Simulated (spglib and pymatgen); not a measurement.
```cif
data_Cr2Fe2Li4O8
_chemical_formula_sum 'Li4 Cr2 Fe2 O8'
_space_group_name_H-M_alt 'C2/m'
_space_group_IT_number 12
_space_group_name_Hall '-C 2y'
_cell_length_a 9.89181
_cell_length_b 2.97473
_cell_length_c 5.15236
_cell_angle_alpha 90.000
_cell_angle_beta 99.974
_cell_angle_gamma 90.000
loop_
_atom_site_label
_atom_site_type_symbol
_atom_site_symmetry_multiplicity
_atom_site_Wyckoff_symbol
_atom_site_fract_x
_atom_site_fract_y
_atom_site_fract_z
_atom_site_occupancy
Li1 Li 4 i 0.25078 0.00000 0.25124 1
Cr1 Cr 2 c 0.50000 0.50000 0.50000 1
Fe1 Fe 2 b 0.00000 0.50000 0.00000 1
O1 O 4 i 0.11427 0.00000 0.86981 1
O2 O 4 i 0.11281 0.50000 0.37235 1
```

Q: Which lines does a powder of this crystal give with neutron radiation (λ = 1.5401 Å)?

A: Simulated powder pattern, neutron, λ = 1.5401 Å (kinematic, ideal powder, no thermal factors, coherent scattering alone; the 30 strongest lines at most, above 1 %, up to 2θ = 90°):

| 2θ (°) | d (Å) | I/Imax (%) | hkl |
|---|---|---|---|
| 17.46 | 5.074 | 8.7 | (001) |
| 18.19 | 4.871 | 100 | (200) |
| 31.41 | 2.845 | 5.9 | (110) |
| 35.34 | 2.537 | 51 | (-1 1 1)+(002) |
| 36.86 | 2.436 | 11 | (400) |
| 36.95 | 2.430 | 24 | (111) |
| 36.96 | 2.429 | 12 | (-2 0 2) |
| 42.90 | 2.106 | 50 | (202) |
| 42.91 | 2.105 | 100 | (-3 1 1) |
| 46.96 | 1.933 | 11 | (311) |
| 56.68 | 1.622 | 18 | (402) |
| 56.70 | 1.622 | 37 | (-5 1 1) |
| 62.23 | 1.490 | 50 | (511) |
| 62.25 | 1.490 | 25 | (-6 0 2) |
| 62.36 | 1.487 | 83 | (-1 1 3)+(020) |
| 65.54 | 1.423 | 20 | (113) |
| 65.55 | 1.423 | 20 | (220) |
| 65.56 | 1.422 | 20 | (-3 1 3) |
| 73.76 | 1.283 | 16 | (022)+(-2 0 4) |
| 74.68 | 1.270 | 6.9 | (313) |
| 74.69 | 1.269 | 6.9 | (420) |
| 74.71 | 1.269 | 6.9 | (-5 1 3) |
| 74.75 | 1.268 | 7.9 | (-2 2 2) |
| 78.45 | 1.218 | 16 | (800) |
| 78.67 | 1.215 | 40 | (222) |
| 78.69 | 1.215 | 20 | (-4 0 4) |
| 81.40 | 1.181 | 31 | (711) |
| 81.43 | 1.181 | 15 | (-8 0 2) |
| 89.24 | 1.096 | 21 | (422) |
| 89.27 | 1.096 | 10 | (-6 0 4) |

Structure: Materials Project mp-768945, relaxed with DFT. Analysis: spglib and pymatgen, 0.01 Å.
